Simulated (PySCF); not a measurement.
Gas-phase reaction: 2 N + 2 CH₃SiH₃ + H₂ → H₃SiN(CH₃)₂ + H₃SiNH₂

Energies from PySCF, thermal terms from the rigid-rotor harmonic-oscillator model, ideal gas at 1 bar. † marks an energy on the PBE0/def2-TZVP geometry and frequencies; other levels use their own. Open shells (unrestricted): N (multiplicity 4); the rest are closed-shell singlets. H₃SiNH₂: computed as isolated molecules; such fragments, hydroxides, amides, oligomers or adducts are transient or little studied in the gas.

| level | ΔH°(298 K), kJ |
|---|---|
| HF/def2-TZVP† | -448 |
| PBE0/def2-QZVP† | -981 |
| PBE0/def2-TZVP | (withheld) |
| LDA/def2-TZVP† | (withheld) |
| ωB97M-V/def2-TZVP† | (withheld) |
| ωB97X-V/def2-TZVP† | -981 |

What belongs in the gaps?


- PBE0/def2-TZVP, ΔH°(298 K), kJ: -972
- LDA/def2-TZVP†, ΔH°(298 K), kJ: -1238
- ωB97M-V/def2-TZVP†, ΔH°(298 K), kJ: -974
